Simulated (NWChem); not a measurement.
System: CH3BF2O; SMILES FB(OC)F

```xyz
8

B     -0.0223     0.5313     0.0000
F     -0.7026     1.6619     0.0000
F      1.3033     0.6003     0.0000
O     -0.6823    -0.6313     0.0000
C     -0.0353    -1.8818     0.0000
H     -0.3423    -2.4480     0.8920
H     -0.3423    -2.4480    -0.8920
H      1.0603    -1.7784     0.0000
```
Atoms are numbered in this order, from 1.

Results from NWChem. Structure relaxed at the PBE0/def2-SVP level.

Among these, which level gives the lowest value of “orbital gap (eV)”?
A) TPSS/cc-pVDZ
B) TPSS/aug-cc-pVDZ
C) TPSS/cc-pVTZ

B, TPSS/aug-cc-pVDZ. Values: TPSS/aug-cc-pVDZ 7.39; TPSS/cc-pVTZ 8.52; TPSS/cc-pVDZ 8.54
